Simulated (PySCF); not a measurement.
Gas-phase reaction: BCl₂ + 4 H + B = 2 BH₂Cl

Computed with PySCF and rigid-rotor harmonic-oscillator thermochemistry at 1 bar. † marks an energy on the PBE0/def2-TZVP geometry and frequencies; other levels use their own. MP2 and CCSD(T) freeze the core. 6-31G* has spherical d functions here. Open shells (unrestricted): BCl₂ (multiplicity 2), H (multiplicity 2), B (multiplicity 2, electronic degeneracy 6); the rest are closed-shell singlets. Spin-orbit splitting is ignored; it lowers the true energy and changes the entropy of B. B3LYP is the form with VWN-RPA correlation. BH₂Cl: computed as isolated molecules; such fragments, hydroxides, amides, oligomers or adducts are transient or little studied in the gas. MP2 isn't extrapolated to the basis-set limit; its ΔH°(298 K) is -1493.6 kJ in def2-SVP and -1532.1 kJ in def2-TZVPP. CCSD(T) isn't extrapolated to the basis-set limit; its ΔH°(298 K) is -1513.1 kJ in def2-SVP and -1548.3 kJ in def2-TZVPP. The harmonic model lacks anharmonicity and excited electronic states, which grow with temperature; levels with a mode under 35 cm⁻¹ are left out.

ΔH° and ΔS° at 298 K: B3LYP/6-31G* -1598 kJ, -414 J/K; BLYP/def2-TZVP† -1553 kJ, -414 J/K; CCSD(T)/def2-TZVPP† -1548 kJ, -414 J/K; MP2/def2-TZVPP† -1532 kJ, -414 J/K.

Task: With the heat capacities included, give log10 K (1 bar) at 1200, 1400, 1600, 1800, 2000 K from B3LYP/6-31G*, BLYP/def2-TZVP†, CCSD(T)/def2-TZVPP†, MP2/def2-TZVPP†.

Result: 
| T (K) | B3LYP/6-31G* | BLYP/def2-TZVP† | CCSD(T)/def2-TZVPP† | MP2/def2-TZVPP† |
|---|---|---|---|---|
| 1200 | 46.2 | 44.2 | 44.0 | 43.3 |
| 1400 | 36.0 | 34.3 | 34.2 | 33.6 |
| 1600 | 28.4 | 26.9 | 26.8 | 26.2 |
| 1800 | 22.4 | 21.1 | 21.0 | 20.5 |
| 2000 | 17.6 | 16.5 | 16.4 | 16.0 |
